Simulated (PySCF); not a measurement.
Gas-phase reaction: 2 BF + 3 H = BH₂ + BHF₂

Energies from PySCF (xtb for GFN2), thermal terms from the rigid-rotor harmonic-oscillator model, ideal gas at 1 bar. The comparison is the NASA 1993 polynomial table, which mixes measured and estimated data. After a fit of one offset per element over all species, the range-separated, M06-2X, PBE0/def2-QZVP and CCSD(T)/def2-TZVPP enthalpies, where run, lie to one side of the table for BH₂ (+121 kJ/mol): a fault of the table's entry, another state or a shared error of the levels is possible; this was not checked at source. S°(298 K) at PBE0/def2-TZVP differs from the NASA 1993 table for BH₂ (+14 J/mol/K); whether the harmonic model or the table's entry is off was not settled. † marks an energy on the PBE0/def2-TZVP geometry and frequencies; other levels use their own. 6-31G* has spherical d functions here. Open shells (unrestricted): H (multiplicity 2), BH₂ (multiplicity 2); the rest are closed-shell singlets. GFN2 has no spin-polarisation term. B3LYP is the form with VWN-RPA correlation. For this reaction the table lies outside the span of B3LYP, CCSD(T), M06-2X, MP2, PBE0, r2SCAN, ωB97M-V, ωB97X-V in their largest bases here; which side is off was not settled. The harmonic model lacks anharmonicity and excited electronic states, which grow with temperature; levels with a mode under 35 cm⁻¹ are left out. The table's entry may be an old estimate for BF, BH₂, BHF₂ (not checked at source).

log10 K (1 bar standard state):

```
T (K)  table  B3LYP/6-31G*  GFN2-xTB  HF/6-31G*  HF/def2-TZVP†
-----  -----  ------------  --------  ---------  -------------
500     82.8          77.7     104.7       63.0           61.2
800     44.9          42.0      59.0       32.8           31.7
1000    32.3          30.0      43.7       22.6           21.8
1200    23.8          22.0      33.4       15.8           15.2
1400    17.7          16.3      26.1       10.9           10.4
```
Ten kJ in ΔG° is worth 1.04 decades in K at 500 K and 0.37 at 1400 K.
